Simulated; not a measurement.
# S on Ni(100): change of the work function, part 3 of 4

How does S on the hollow site change the work function of Ni(100) as the layer fills?

Plane-wave DFT, PBE, built-in PAW.

So far, work function, upper face (eV): step 2 (the clean slab) 4.88; step 3 (37 atoms, coverage 0.111 ML, cell 3x3) 5.01.

### Step 4. Adsorbate added, k-mesh 6×6×1, coverage 0.25 ML

System of this step: Ni16S (S/Ni(100)). The cell holds 17 atoms: 16 Ni and 1 S. Its edges and angles: a = 4.978 Å, b = 4.978 Å, c = 24.806 Å, α = 90.0°, β = 90.0°, γ = 90.0°. Vacuum lies along c.

Another coverage, to see how the dipoles act on each other as their distance changes.

Contents of input.yaml:

```yaml
crystal:
  lattice:
    - [4.9780317396, 0.0, 0.0]
    - [0.0, 4.9780317396, 0.0]
    - [0.0, 0.0, 24.8059291211]
  atoms:
    - { symbol: Ni, position: [0.25, 0.25, 0.3628164846], spin: 0.76 }
    - { symbol: Ni, position: [0.0, 0.0, 0.4337672638], spin: 0.69 }
    - { symbol: Ni, position: [0.25, 0.25, 0.505610933], spin: 0.7 }
    - { symbol: Ni, position: [0.0, 0.0, 0.5738797985], spin: 0.76 }
    - { symbol: Ni, position: [0.25, 0.75, 0.3628164846], spin: 0.76 }
    - { symbol: Ni, position: [0.0, 0.5, 0.4337672638], spin: 0.69 }
    - { symbol: Ni, position: [0.25, 0.75, 0.505610933], spin: 0.7 }
    - { symbol: Ni, position: [0.0, 0.5, 0.5738797985], spin: 0.76 }
    - { symbol: Ni, position: [0.75, 0.25, 0.3628164846], spin: 0.76 }
    - { symbol: Ni, position: [0.5, 0.0, 0.4337672638], spin: 0.69 }
    - { symbol: Ni, position: [0.75, 0.25, 0.505610933], spin: 0.7 }
    - { symbol: Ni, position: [0.5, 0.0, 0.5738797985], spin: 0.76 }
    - { symbol: Ni, position: [0.75, 0.75, 0.3628164846], spin: 0.76 }
    - { symbol: Ni, position: [0.5, 0.5, 0.4337672638], spin: 0.69 }
    - { symbol: Ni, position: [0.75, 0.75, 0.505610933], spin: 0.7 }
    - { symbol: Ni, position: [0.5, 0.5, 0.5738797985], spin: 0.76 }
    - { symbol: S, position: [0.25, 0.25, 0.6371835154] }
magnetization:
  spin_polarized: true
kpoints:
  mp_grid: { grid: [6, 6, 1] }
hamiltonian:
  xc: pbe
scf:
  occupations: { method: fermi_dirac, width: 0.1 }
  convergence: { dr2_threshold: 1.0e-08 }
efield:
  axis: 3
  dipole_correction: true
  ramp_position: 0.97
  ramp_width: 0.06
relax:
  f_tol: 0.02
  max_steps: 60
  constraints: [{ sites: [0, 1, 4, 5, 8, 9, 12, 13] }]
output:
  dos: { projected: true, e_range: [-8, 4] }
  write_potential: true
  write_density: true
  volumetric_format: npy
  elf: true
```

Launch:

```bash
$ dft run input.yaml --threads 4 --pin off --max-ram 16384MiB --backend cpu --events-out ev --progress --plain --runs-dir out
```

Numbers of over 12 decimals in the logs are rounded to 6 here.

The log of the run:

```text
[...]
Crystal: 17 atoms, lattice volume = 614.711 Å³
Basis set: ecut = 420 eV, 12071 PW (Γ), exchange–correlation on 72×72×360 points (8 copies of the dense FFT grid, shifted against one another)
Bands: 184, of which v1, the nominal top of the filled ones, is band 147 counted from 1 (146 counted from 0)
Symmetry: 8 space group operations
k-points: 10 of 36
[...]
Starting moments: Σ|m| = 11.64 μB on 16 of 17 sites
[...]
SCF iter   1: F=—  HF=-94317.475074 eV  |F-HF|=—  |Δ(HF+E_count)|=         —  Δρ=2.28e-2 (↑1.27e-2 ↓2.28e-2)  dr2=1.56e1  dr2_m=8.13e-1  M=11.998 μB ∫|m|=12.565 μB  β_m=1.00  ethr=3.10e-3  p=-0.000 e·Å  D=-5.13e-7 V/Å  ΔV_dip=0.00 eV  dr2_dipole=6.39e-2  V_vac-E_F(+/−)=7.08/7.08 eV  ⟨swp⟩=12.3  Hψ=20946  notcnv=0  defer=178
[...]
SCF iter  16: F=-94333.522259 eV  HF=-94333.522259 eV  |F-HF|=1.76e-9  |Δ(HF+E_count)|=   4.21e-8  Δρ=9.81e-7 (↑3.29e-7 ↓9.81e-7)  dr2=6.69e-9  dr2_m=1.31e-9  M=10.622 μB ∫|m|=11.997 μB  ethr=2.02e-12  p=-0.069 e·Å  D=-2.02e-2 V/Å  ΔV_dip=0.50 eV  dr2_dipole=6.41e-12  V_vac-E_F(+/−)=5.40/4.89 eV  ⟨swp⟩=14.6  Hψ=30786  notcnv=0
SCF 1 converged in 16 iterations: F = -94333.522259 eV  dr2 = 6.69e-9
[...]
relax step   1: F+E_penalty+E_count = -94333.52225893 eV  Δ(F+E_penalty+E_count) = +0.000e0 eV  max|allowed force component| = 2.077e0 eV/Å  Δτ_max = 0.0000 Å  (16 SCF iters, accepted)
[...]
SCF iter  14: F=-94333.711479 eV  HF=-94333.711479 eV  |F-HF|=3.57e-9  |Δ(HF+E_count)|=   1.60e-8  Δρ=6.91e-7 (↑2.20e-7 ↓6.91e-7)  dr2=4.80e-9  dr2_m=5.83e-10  M=10.341 μB ∫|m|=11.672 μB  ethr=1.00e-12  p=-0.056 e·Å  D=-1.66e-2 V/Å  ΔV_dip=0.41 eV  dr2_dipole=6.07e-10  V_vac-E_F(+/−)=5.30/4.89 eV  ⟨swp⟩=12.2  Hψ=25502  notcnv=0
SCF 2 converged in 14 iterations: F = -94333.711479 eV  dr2 = 4.80e-9
relax step   2: F+E_penalty+E_count = -94333.71147855 eV  Δ(F+E_penalty+E_count) = -1.892e-1 eV  max|allowed force component| = 1.416e0 eV/Å  Δτ_max = 0.0905 Å  (14 SCF iters, accepted)
SCF iter   1: F=—  HF=-94333.881809 eV  |F-HF|=—  |Δ(HF+E_count)|=         —  Δρ=5.36e-3 (↑5.36e-3 ↓4.91e-3)  dr2=1.17e-1  dr2_m=1.19e-1  M=9.788 μB ∫|m|=11.101 μB  β_m=1.00  ethr=5.05e-4  p=-0.056 e·Å  D=-1.66e-2 V/Å  ΔV_dip=0.41 eV  dr2_dipole=1.98e-2  V_vac-E_F(+/−)=5.29/4.88 eV  ⟨swp⟩=4.5  Hψ=9496  notcnv=0  defer=384
[...]
SCF iter  14: F=-94333.863426 eV  HF=-94333.863426 eV  |F-HF|=5.47e-9  |Δ(HF+E_count)|=   2.43e-9  Δρ=5.26e-7 (↑2.26e-7 ↓5.26e-7)  dr2=5.73e-9  dr2_m=1.78e-10  M=9.655 μB ∫|m|=10.893 μB  ethr=3.30e-12  p=-0.036 e·Å  D=-1.07e-2 V/Å  ΔV_dip=0.27 eV  dr2_dipole=1.17e-9  V_vac-E_F(+/−)=5.16/4.89 eV  ⟨swp⟩=12.3  Hψ=24305  notcnv=0
SCF 3 converged in 14 iterations: F = -94333.863426 eV  dr2 = 5.73e-9
relax step   3: F+E_penalty+E_count = -94333.86342559 eV  Δ(F+E_penalty+E_count) = -1.519e-1 eV  max|allowed force component| = 1.895e-1 eV/Å  Δτ_max = 0.1691 Å  (14 SCF iters, accepted)
[...]
relax step   4: F+E_penalty+E_count = -94333.86741492 eV  Δ(F+E_penalty+E_count) = -3.989e-3 eV  max|allowed force component| = 2.716e-2 eV/Å  Δτ_max = 0.0159 Å  (13 SCF iters, accepted)
SCF iter   1: F=—  HF=-94333.867437 eV  |F-HF|=—  |Δ(HF+E_count)|=         —  Δρ=7.47e-5 (↑6.90e-5 ↓7.47e-5)  dr2=1.68e-4  dr2_m=9.39e-6  M=9.690 μB ∫|m|=10.934 μB  β_m=1.00  ethr=1.01e-6  p=-0.038 e·Å  D=-1.13e-2 V/Å  ΔV_dip=0.28 eV  dr2_dipole=3.89e-5  V_vac-E_F(+/−)=5.17/4.89 eV  ⟨swp⟩=2.1  Hψ=6358  notcnv=0  defer=45
[...]
SCF iter  10: F=-94333.867512 eV  HF=-94333.867512 eV  |F-HF|=5.02e-9  |Δ(HF+E_count)|=  5.97e-10  Δρ=6.70e-7 (↑2.81e-7 ↓6.70e-7)  dr2=7.30e-9  dr2_m=4.67e-10  M=9.689 μB ∫|m|=10.933 μB  ethr=2.34e-12  p=-0.038 e·Å  D=-1.12e-2 V/Å  ΔV_dip=0.28 eV  dr2_dipole=9.05e-10  V_vac-E_F(+/−)=5.17/4.89 eV  ⟨swp⟩=9.4  Hψ=25153  notcnv=0
SCF 5 converged in 10 iterations: F = -94333.867512 eV  dr2 = 7.30e-9
relax step   5: F+E_penalty+E_count = -94333.86751152 eV  Δ(F+E_penalty+E_count) = -9.660e-5 eV  max|allowed force component| = 7.438e-3 eV/Å  Δτ_max = 0.0030 Å  (10 SCF iters, accepted)
[...]
SCF converged after 10 iterations
Magnetization: 9.6889 μB (151.8445 up, 142.1555 down)
Absolute magnetization: 10.9431 μB (∫|ρ↑−ρ↓|, with the PAW one-centre terms)
[...]
Per-site moments (μB) at R_I (Å): [(0.799432, 1.026719), (0.697925, 1.018229), (0.771558, 1.018229), (0.425010, 0.903416), (0.744485, 1.026719), (0.697925, 1.018229), (0.676160, 1.023089), (0.425010, 0.903416), (0.744485, 1.026719), (0.697925, 1.018229), (0.676160, 1.023089), (0.425010, 0.903416), (0.775539, 1.026719), (0.697925, 1.018229), (0.500744, 1.015005), (0.425010, 0.903416), (0.027081, 0.903416)]
Free energy (F): -94333.867512 eV
[...]
Internal energy: -94332.938071 eV  (E = F + TS)
E sigma→0 (E₀):  -94333.402791 eV
Entropy (-TS):   -0.929441 eV (-54.673 meV/atom)
Fermi energy:    1.938151 eV
Dipole field:    D = -0.011171 V/Å  (p = -0.037949 e·Å, saw-weighted, corrected)
Work function:   Φ+ = 5.1681 eV   Φ− = 4.8910 eV
[...]
--- Forces (eV/Å), atoms counted from 1 ---
  atom   1  Ni     0.00000000     0.00000000     0.31795346
  atom   2  Ni    -0.02358476    -0.02358476    -0.32870639
  atom   3  Ni     0.00000000     0.00000000     0.00486463
  atom   4  Ni    -0.00010246    -0.00010246     0.00129685
  atom   5  Ni    -0.00000000     0.00000000     0.34601446
  atom   6  Ni    -0.02358476     0.02358476    -0.32870639
  atom   7  Ni    -0.00000000     0.00000000     0.00135657
  atom   8  Ni    -0.00010246     0.00010246     0.00129685
  atom   9  Ni     0.00000000     0.00000000     0.34601446
  atom  10  Ni     0.02358476    -0.02358476    -0.32870639
  atom  11  Ni     0.00000000     0.00000000     0.00135657
  atom  12  Ni     0.00010246    -0.00010246     0.00129685
  atom  13  Ni     0.00000000     0.00000000     0.30352735
  atom  14  Ni     0.02358476     0.02358476    -0.32870639
  atom  15  Ni    -0.00000000     0.00000000    -0.00743763
  atom  16  Ni     0.00010246     0.00010246     0.00129685
  atom  17  S      0.00000000     0.00000000    -0.00404760
  max |Σ_I F_I| component: 3.59e-5 eV/Å
--- Band table (eV; the first three rows and the last of 20) ---
  k-point 0 ↑: bands = [... 143 lower, 1.4439, 1.4924, 1.5103, 1.5249, 1.7093, 1.7093, 1.7462, 1.7825, ... 33 higher]
  k-point 1 ↑: bands = [... 143 lower, 1.3597, 1.3753, 1.3762, 1.4390, 1.5306, 1.6218, 1.6312, 1.8348, ... 33 higher]
  k-point 2 ↑: bands = [... 143 lower, 1.2994, 1.3265, 1.3444, 1.3619, 1.4219, 1.4356, 1.4436, 1.5928, ... 33 higher]
  k-point 9 ↓: bands = [... 143 lower, 1.6846, 1.7121, 1.9483, 1.9483, 2.1439, 2.1885, 2.2227, 2.2227, ... 33 higher]
--- Relaxed structure (5 steps of the walk, 5 accepted, 0 SCFs on fresh bases) ---
  F+E_penalty+E_count = -94333.86751152 eV   max|allowed force component| = 7.438e-3 eV/Å
  atoms:
    - { symbol: Ni, position: [0.25, 0.25, 0.362816] }
    - { symbol: Ni, position: [0.0, 0.0, 0.4337672638] }
    - { symbol: Ni, position: [0.25, 0.25, 0.503540] }
    - { symbol: Ni, position: [-0.00275795, -0.00275795, 0.575768] }
    - { symbol: Ni, position: [0.25, 0.750000, 0.362816] }
    - { symbol: Ni, position: [0.0, 0.5, 0.4337672638] }
    - { symbol: Ni, position: [0.25, 0.750000, 0.505324] }
    - { symbol: Ni, position: [-0.00275795, 0.502758, 0.575768] }
    - { symbol: Ni, position: [0.750000, 0.25, 0.362816] }
    - { symbol: Ni, position: [0.5, 0.0, 0.4337672638] }
    - { symbol: Ni, position: [0.750000, 0.25, 0.505324] }
    - { symbol: Ni, position: [0.502758, -0.00275795, 0.575768] }
    - { symbol: Ni, position: [0.750000, 0.750000, 0.362816] }
    - { symbol: Ni, position: [0.5, 0.5, 0.4337672638] }
    - { symbol: Ni, position: [0.750000, 0.750000, 0.505653] }
    - { symbol: Ni, position: [0.502758, 0.502758, 0.575768] }
    - { symbol: S, position: [0.25, 0.25, 0.627239] }
```

Run time: 9.9 min. Hardware: 4 threads of Arm Neoverse V1, shared host; peak memory 3.7 GiB; 38 min of CPU time.

The steps of the relaxation:

```tsv
step	energy less that of the first step (eV)	largest force component (eV/Å)
1	0.0000	2.0767
2	-0.1892	1.4160
3	-0.3412	0.1895
4	-0.3452	0.0272
5	-0.3453	0.0074
```

Forces are held to the 8 operations that the run works with; a distortion that breaks them can't arise in this run.

The atoms that moved most (Å):

```tsv
atom	dx	dy	dz	length
S17	0.000	0.000	-0.247	0.247
Ni3	0.000	0.000	-0.051	0.051
Ni16	0.014	0.014	0.047	0.051
Ni12	0.014	-0.014	0.047	0.051
Ni8	-0.014	0.014	0.047	0.051
Ni4	-0.014	-0.014	0.047	0.051
Ni7	0.000	0.000	-0.007	0.007
Ni11	0.000	0.000	-0.007	0.007
```

Final coordinates:

```
Ni S
1.0
     4.97803    0.00000    0.00000
     0.00000    4.97803    0.00000
     0.00000    0.00000   24.80593
Ni S
16 1
Direct
  0.25000 0.25000 0.36282
  0.00000 0.00000 0.43377
  0.25000 0.25000 0.50354
  0.99724 0.99724 0.57577
  0.25000 0.75000 0.36282
  0.00000 0.50000 0.43377
  0.25000 0.75000 0.50532
  0.99724 0.50276 0.57577
  0.75000 0.25000 0.36282
  0.50000 0.00000 0.43377
  0.75000 0.25000 0.50532
  0.50276 0.99724 0.57577
  0.75000 0.75000 0.36282
  0.50000 0.50000 0.43377
  0.75000 0.75000 0.50565
  0.50276 0.50276 0.57577
  0.25000 0.25000 0.62724
```

Numbers from this step:

| Item | Value |
| --- | --- |
| energy at zero smearing | -94333.4028 eV |
| total moment | 9.689 μB |
| work function, upper face | 5.168 eV |
| work function, lower face | 4.891 eV |
| dipole along the normal | -0.03795 e·Å |
| step between the vacuum levels | 0.2771 eV |

The density of states has structure finer than the step of the table below, so its rows give means over 0.25 eV, whole bins alone (the curve runs from -8 to 1.98 eV). Peaks (eV: height): total -2.950: 57.3, -2.260: 57.2, -2.200: 59.0, -1.620: 61.0, -1.440: 62.1, -0.840: 61.2, -0.600: 61.1; up -3.370: 34.9, -2.260: 37.9, -2.200: 43.7, -1.920: 34.0, -1.620: 35.1, -0.840: 35.1, -0.600: 41.3; down -2.440: 38.2, -1.560: 38.1, -1.440: 41.8, -1.050: 31.2, -0.960: 31.7, -0.030: 38.7, 0.210: 33.6.

Density of states against energy, zero at the Fermi level; means over each step; values in states/eV a cell:

```tsv
energy (eV)	total	up	down
-7.75	1.17	0.587	0.584
-7.50	1.15	0.577	0.568
-7.25	1.23	0.622	0.612
-7.00	1.14	0.576	0.562
-6.75	1.30	0.657	0.643
-6.50	2.91	1.48	1.42
-6.25	3.49	1.76	1.73
-6.00	2.96	1.63	1.33
-5.75	3.53	1.76	1.77
-5.50	5.38	3.16	2.22
-5.25	6.51	3.36	3.16
-5.00	8.89	4.61	4.28
-4.75	7.77	4.14	3.64
-4.50	10.0	6.54	3.47
-4.25	12.1	7.91	4.22
-4.00	14.7	8.01	6.70
-3.75	23.2	17.2	6.06
-3.50	21.0	14.4	6.60
-3.25	29.9	13.7	16.2
-3.00	32.5	18.0	14.4
-2.75	27.1	15.1	12.0
-2.50	31.6	16.0	15.7
-2.25	47.3	31.5	15.8
-2.00	34.9	20.2	14.6
-1.75	40.2	20.4	19.9
-1.50	45.5	21.7	23.8
-1.25	45.8	26.5	19.4
-1.00	52.8	28.0	24.8
-0.75	55.8	32.0	23.8
-0.50	42.1	18.8	23.3
-0.25	31.5	6.55	25.0
0.00	28.1	4.45	23.7
0.25	23.8	2.77	21.1
0.50	11.1	3.03	8.11
0.75	5.14	2.19	2.96
1.00	6.42	2.91	3.51
1.25	5.71	3.62	2.09
1.50	6.99	2.76	4.22
1.75	5.17	1.99	3.18
```

Projected DOS per atom over height of the atomic layer and energy from the Fermi level. Layers: Ni4 Ni4 Ni4 Ni4 S from below.

Ten even steps from '0' (0.02 states/eV) to '9' (4.00 states/eV), each cell a mean:
```
00000
00000
00000
22211
54441
75670
96580
86670
64460
56651
34441
24431
24310
12211
01103
00016
00003
00001
00000
00000
00000
00000
```
Columns: height of the atomic layer (Å) from 9 to 15.6 (not evenly spaced); rows upwards: energy from the Fermi level (eV) from -7.96 to 1.95.

Projected DOS per atom, spin up over height of the atomic layer and energy from the Fermi level. Layers: Ni4 Ni4 Ni4 Ni4 S from below.

Values in states/eV, 22 rows by 5 columns, each cell a mean:
```
0.08 0.09 0.07 0.08 0.08
0.14 0.17 0.14 0.15 0.20
0.10 0.10 0.11 0.13 0.13
0.14 0.12 0.13 0.17 0.22
0.21 0.21 0.26 0.45 0.42
1.13 1.16 1.34 1.32 0.23
2.29 1.53 1.37 1.87 0.16
1.74 1.26 1.24 1.57 0.13
1.75 0.83 0.89 1.28 0.18
1.47 1.64 1.56 1.41 0.21
0.99 1.04 1.11 0.94 0.29
0.63 0.81 0.93 0.68 0.25
0.64 1.30 1.15 0.54 0.23
0.30 0.71 0.58 0.23 0.21
0.21 0.41 0.38 0.19 0.63
0.08 0.14 0.18 0.27 1.24
0.07 0.13 0.13 0.21 0.77
0.05 0.10 0.09 0.10 0.24
0.07 0.10 0.10 0.09 0.16
0.01 0.05 0.06 0.02 0.03
0.01 0.06 0.06 0.02 0.02
0.01 0.06 0.05 0.01 0.01
```
Columns: height of the atomic layer (Å) from 9 to 15.6 (not evenly spaced); rows upwards: energy from the Fermi level (eV) from -7.96 to 1.95.

Projected DOS per atom, spin down over height of the atomic layer and energy from the Fermi level. Layers: Ni4 Ni4 Ni4 Ni4 S from below.

Ten even steps from '_' (0.01 states/eV) to '@' (1.89 states/eV), each cell a mean:
```
__..______
__________
________..
++====--..
@@####**__
@@++**##__
@@**++%%__
%%****##__
==++++**__
==++==++..
::--====..
::++++::..
..::::..__
..::::....
____..__==
______..##
________::
________..
__________
__________
__________
__________
```
Columns: height of the atomic layer (Å) from 9 to 15.6 (not evenly spaced); rows upwards: energy from the Fermi level (eV) from -7.96 to 1.95.

Site moment by atom:

```tsv
atom	site moment (μB)
Ni1	0.799
Ni2	0.698
Ni3	0.772
Ni4	0.425
Ni5	0.744
Ni6	0.698
Ni7	0.676
Ni8	0.425
Ni9	0.744
Ni10	0.698
Ni11	0.676
Ni12	0.425
Ni13	0.776
Ni14	0.698
Ni15	0.501
Ni16	0.425
S17	0.027
```

Spin density in the ca plane at fractional y = 0.250, with atoms of Ni and S within 0.2 Å of it.

Values in e/Å³, 7 rows by 16 columns, each cell a mean:
```
0.0 0.0 0.1 0.0 0.0 0.1 0.0 0.0 0.0 0.0 0.0 0.0 0.0 0.0 0.0 0.0
0.0 0.1 1.1 0.0 0.0 0.8 0.3 0.0 0.0 0.0 0.0 0.0 0.0 0.0 0.0 0.0
0.0 0.0 0.2 0.0 0.0 0.1 0.1 0.0 0.0 0.0 0.0 0.0 0.0 0.0 0.0 0.0
0.0 0.0 0.0 0.0 0.0 0.0 0.0 0.0 0.0 0.0 0.0 0.0 0.0 0.0 0.0 0.0
0.0 0.1 0.5 0.0 0.0 0.5 0.2 0.0 0.0 0.0 0.0 0.0 0.0 0.0 0.0 0.0
0.0 0.1 0.9 0.0 0.0 0.7 0.2 0.0 0.0 0.0 0.0 0.0 0.0 0.0 0.0 0.0
0.0 0.0 0.0 0.0 0.0 0.0 0.0 0.0 0.0 0.0 0.0 0.0 0.0 0.0 0.0 0.0
```
Columns run along c (16.0 Å, from fractional 0.28 to 0.92 of the cell), rows up along a (5.0 Å). Atoms in or near the plane, at fractional coordinates: Ni at (0.36, 0.25), Ni at (0.50, 0.25), Ni at (0.36, 0.75), Ni at (0.51, 0.75), S at (0.63, 0.25).

ELF in the ca plane at fractional y = 0.250, with atoms of Ni and S within 0.2 Å of it. It is the smooth field of the valence electrons, not physical close to the nuclei.

Values, 7 rows by 16 columns, each cell a mean:
```
0.09 0.18 0.23 0.25 0.26 0.23 0.23 0.25 0.23 0.17 0.04 0.00 0.00 0.00 0.00 0.00
0.07 0.22 0.48 0.22 0.22 0.42 0.31 0.25 0.15 0.03 0.00 0.00 0.00 0.00 0.00 0.00
0.09 0.18 0.27 0.24 0.25 0.25 0.23 0.25 0.19 0.10 0.02 0.00 0.00 0.00 0.00 0.00
0.10 0.22 0.22 0.27 0.27 0.23 0.25 0.25 0.53 0.59 0.26 0.02 0.00 0.00 0.00 0.00
0.09 0.19 0.35 0.22 0.23 0.32 0.24 0.31 0.59 0.81 0.59 0.08 0.00 0.00 0.00 0.00
0.08 0.21 0.42 0.22 0.23 0.38 0.26 0.32 0.49 0.79 0.63 0.09 0.00 0.00 0.00 0.00
0.10 0.21 0.22 0.26 0.27 0.23 0.24 0.26 0.62 0.71 0.35 0.04 0.00 0.00 0.00 0.00
```
Columns run along c (16.0 Å, from fractional 0.28 to 0.92 of the cell), rows up along a (5.0 Å). Atoms in or near the plane, at fractional coordinates: Ni at (0.36, 0.25), Ni at (0.50, 0.25), Ni at (0.36, 0.75), Ni at (0.51, 0.75), S at (0.63, 0.25).

ELF of down spins in the ca plane at fractional y = 0.250, with atoms of Ni and S within 0.2 Å of it. It is the smooth field of the valence electrons, not physical close to the nuclei.

Values, 7 rows by 16 columns, each cell a mean:
```
0.10 0.19 0.23 0.27 0.28 0.23 0.23 0.27 0.24 0.16 0.04 0.00 0.00 0.00 0.00 0.00
0.07 0.21 0.49 0.23 0.23 0.42 0.31 0.27 0.16 0.03 0.00 0.00 0.00 0.00 0.00 0.00
0.09 0.18 0.27 0.26 0.27 0.25 0.23 0.27 0.20 0.10 0.02 0.00 0.00 0.00 0.00 0.00
0.11 0.25 0.24 0.30 0.30 0.26 0.27 0.27 0.53 0.59 0.26 0.02 0.00 0.00 0.00 0.00
0.08 0.18 0.36 0.24 0.25 0.32 0.24 0.32 0.59 0.82 0.61 0.09 0.00 0.00 0.00 0.00
0.07 0.20 0.43 0.23 0.24 0.39 0.26 0.32 0.49 0.79 0.65 0.10 0.00 0.00 0.00 0.00
0.11 0.23 0.24 0.29 0.30 0.24 0.26 0.27 0.63 0.71 0.35 0.04 0.00 0.00 0.00 0.00
```
Columns run along c (16.0 Å, from fractional 0.28 to 0.92 of the cell), rows up along a (5.0 Å). Atoms in or near the plane, at fractional coordinates: Ni at (0.36, 0.25), Ni at (0.50, 0.25), Ni at (0.36, 0.75), Ni at (0.51, 0.75), S at (0.63, 0.25).

The relaxation took 5 steps and lowered the energy by 0.35 eV; the largest force on the free atoms ends at 0.0074 eV/Å.

By hand: a sheet of dipoles makes a step −p/(ε₀A) in the electron's potential. With e/ε₀ = 180.95 V·Å, p = -0.03795 e·Å and A = 24.78 Å², that is −180.95 × (-0.03795) / 24.78 = +0.277 eV, and the two vacuum levels of the run differ by +0.277 eV.

The covered face has 5.17 eV, +0.29 eV against the clean one; the bare back face has moved by +0.01 eV, a measure of how thin the slab is.

(Continued in part 4 of 4.)

[Logs are printed without paths, hosts, clocks, repeated set-up lines and the standing remarks that a program may print on its own settings, such as how far it seeks lower states.]

[Hosts, paths, dates, database ids (printed as entryN), source tags and the programs' standing remarks are cut or masked in the printed files.]

[Maps of the electrostatic potential energy from the program leave out the sawtooth potential of an applied field or a dipole correction, so their vacuum need not be flat; planar profiles and work functions include it.]
